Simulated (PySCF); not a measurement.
Gas-phase reaction: 3 AlH₂Cl ⇌ 2 AlH₃ + AlCl + 2 Cl

Computed with PySCF (xtb for GFN2) and rigid-rotor harmonic-oscillator thermochemistry at 1 bar. † marks an energy on the PBE0/def2-TZVP geometry and frequencies; other levels use their own. MP2 freezes the core. 6-31G* has spherical d functions here. Open shells (unrestricted): Cl (multiplicity 2, electronic degeneracy 6); the rest are closed-shell singlets. GFN2 has no spin-polarisation term. Spin-orbit splitting is ignored; it lowers the true energy and changes the entropy of Cl. B3LYP is the form with VWN-RPA correlation. AlH₂Cl, AlH₃: computed as isolated molecules; such fragments, hydroxides, amides, oligomers or adducts are transient or little studied in the gas. MP2 isn't extrapolated to the basis-set limit; its ΔH°(298 K) is 788.9 kJ in def2-SVP and 830.3 kJ in def2-TZVPP. The harmonic model lacks anharmonicity and excited electronic states, which grow with temperature; levels with a mode under 35 cm⁻¹ are left out.

```json
[
 {"level": "B3LYP/def2-TZVP†", "ΔE electronic, kJ": "772", "ΔH°(298 K), kJ": "766", "ΔS°(298 K), J/K": "220", "ΔG°(2000 K), kJ": "325"},
 {"level": "GFN2-xTB", "ΔE electronic, kJ": "954", "ΔH°(298 K), kJ": "946", "ΔS°(298 K), J/K": "218", "ΔG°(2000 K), kJ": "508"},
 {"level": "HF/6-31G*", "ΔE electronic, kJ": "638", "ΔH°(298 K), kJ": "631", "ΔS°(298 K), J/K": "221", "ΔG°(2000 K), kJ": "186"},
 {"level": "HF/def2-TZVP†", "ΔE electronic, kJ": "661", "ΔH°(298 K), kJ": "654", "ΔS°(298 K), J/K": "220", "ΔG°(2000 K), kJ": "213"},
 {"level": "MP2/def2-TZVPP†", "ΔE electronic, kJ": "837", "ΔH°(298 K), kJ": "830", "ΔS°(298 K), J/K": "220", "ΔG°(2000 K), kJ": "389"},
 {"level": "PBE/def2-SVP", "ΔE electronic, kJ": "813", "ΔH°(298 K), kJ": "806", "ΔS°(298 K), J/K": "219", "ΔG°(2000 K), kJ": "365"},
 {"level": "PBE0/def2-TZVP", "ΔE electronic, kJ": "808", "ΔH°(298 K), kJ": "802", "ΔS°(298 K), J/K": "220", "ΔG°(2000 K), kJ": "361"},
 {"level": "r2SCAN/def2-TZVP†", "ΔE electronic, kJ": "837", "ΔH°(298 K), kJ": "831", "ΔS°(298 K), J/K": "220", "ΔG°(2000 K), kJ": "390"},
 {"level": "LDA/def2-TZVP†", "ΔE electronic, kJ": "903", "ΔH°(298 K), kJ": "897", "ΔS°(298 K), J/K": "220", "ΔG°(2000 K), kJ": "455"},
 {"level": "ωB97X-V/def2-TZVP†", "ΔE electronic, kJ": "819", "ΔH°(298 K), kJ": "813", "ΔS°(298 K), J/K": "220", "ΔG°(2000 K), kJ": "372"}
]
```
ΔH° is lowest at HF/6-31G* and highest at GFN2-xTB. No reference value is set beside these.
